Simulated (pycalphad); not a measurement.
Phase fractions of Sn-50.2Al (wt.%)

Source of the numbers: pycalphad with the COST 507 light-alloy database (1999); pressure 1 atm. The data set is of 1999 and partly superseded. Amounts are mole fractions of atoms.

| T (K) | liquid | fcc | bct (Sn) |
|---|---|---|---|
| 880 | 1.000 | - | - |
| 800 | 0.274 | 0.726 | - |
| 720 | 0.222 | 0.778 | - |
| 640 | 0.201 | 0.799 | - |
| 560 | 0.191 | 0.809 | - |
| 480 | - | 0.815 | 0.185 |
| 400 | - | 0.816 | 0.184 |
